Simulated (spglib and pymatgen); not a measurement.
Total pair distribution g(r) of the ideal crystal, all pairs weighted alike, broadened by a Gaussian of σ = 0.08 Å:

```csv
r (Å),g(r)
1.4,0.00
1.5,0.06
1.6,0.75
1.7,2.22
1.8,1.54
1.9,0.25
2.0,0.01
2.1,0.00
2.2,0.00
2.3,0.03
2.4,0.34
2.5,1.35
2.6,2.62
2.7,2.13
2.8,0.53
2.9,0.25
3.0,0.76
3.1,1.75
3.2,1.55
3.3,0.92
3.4,1.16
3.5,1.28
3.6,1.27
3.7,1.03
3.8,1.15
3.9,0.91
4.0,0.58
4.1,0.72
4.2,1.06
4.3,0.88
4.4,0.99
4.5,1.15
4.6,0.84
4.7,0.99
4.8,1.33
4.9,1.38
5.0,0.97
5.1,0.80
5.2,0.88
5.3,0.68
5.4,0.64
5.5,0.76
5.6,1.16
5.7,0.92
5.8,0.65
5.9,0.79
6.0,0.84
```

Task: To which candidate does the pair distribution belong?
(A) Sr2Bi2Se3O2, C2/m (No. 12), a = 13.7637 Å, b = 4.1364 Å, c = 9.7227 Å, α = γ = 90.00°, β = 123.81°
(B) Sr3Co2Cl2O5, I4/mmm (No. 139), a = b = 3.9612 Å, c = 24.1537 Å, α = β = γ = 90.00°
(C) Sr3Se2(ClO3)2, C2 (No. 5), a = 13.3851 Å, b = 5.6385 Å, c = 6.7866 Å, α = γ = 90.00°, β = 96.24°
(D) Sr2Co(ClO)2, I4/mmm (No. 139), a = b = 4.0401 Å, c = 15.2510 Å, α = β = γ = 90.00°

Result: C, Sr3Se2(ClO3)2, C2 (No. 5), a = 13.3851 Å, b = 5.6385 Å, c = 6.7866 Å, α = γ = 90.00°, β = 96.24°

Other candidates: Sr3Co2Cl2O5, DFT-relaxed, Materials Project mp-23593; Sr2Co(ClO)2, DFT-relaxed, Materials Project mp-23130; Sr2Bi2Se3O2, DFT-relaxed, Materials Project mp-1986938.

The structure is the DFT-relaxed one (GGA, GGA+U or r2SCAN) of Materials Project entry mp-1218418. By spglib and pymatgen, symprec 0.01 Å.
